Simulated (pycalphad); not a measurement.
Computed with pycalphad from the COST 507 light-alloy database (1999), at 1 atm. The data set is of 1999 and partly superseded. Phase fractions are per mole of atoms. Kinetics are ignored, which matters at the lower temperatures.

Question: Give the equilibrium state of Al-9.942Mn-1.307Fe (wt.%) at 1050 K.

Answer: liquid, fraction 0.896, with 7.0 Mn, 1.2 Fe wt.%; AL4MN, fraction 0.104, with 31.4 Mn, 2.3 Fe wt.%.

Question: Give the equilibrium state of Al-9.942Mn-1.307Fe (wt.%) at 500 K.

Answer: 
```
T = 500.00 K, P = 101325 Pa, N = 1 mol of atoms
G = -21685 J/mol, H = -2240 J/mol, S = 38.89 J/(mol K)  (SER reference)
chemical potentials (J/mol): Al -15579, Mn -116207, Fe -148915
phase             fraction      x(Al)      x(Mn)      x(Fe)
FCC_A1              0.5905     1.0000   2.79e-06   2.14e-10
AL6MN               0.4095     0.8571     0.1265     0.0164
```

Database names, with the compositions (at.%) that they take in these runs: AL4MN: Al 80 Mn 19 Fe 1; AL6MN: Al 86 Mn 12 Fe 2. FCC_A1 is fcc.
